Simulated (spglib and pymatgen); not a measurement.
Space group R-3m, hexagonal axes (No. 166); a = b = 5.075 Å, c = 38.067 Å, α = β = 90.00°, γ = 120.00°

```tsv
atom	site	symmetry	x	y	z
Rb	3a	-3m	0.0000	0.0000	0.0000
Rb	6c	3m	0.0000	0.0000	0.2224
```

**Question.** How many optical modes are there at Γ, of which symmetry, and which show in IR and Raman spectra?

**Answer.** Point group -3m, 3 atoms in the primitive cell, 9 modes. Γ = A1g + Eg + 2A2u + 2Eu. Acoustic: A2u + Eu. IR active: A2u + Eu. Raman active: A1g + Eg. Silent: none. (Labels as in phonopy's character tables, standard setting.)

Structure: Materials Project mp-867126, relaxed with DFT. By spglib and pymatgen, symprec 0.01 Å.
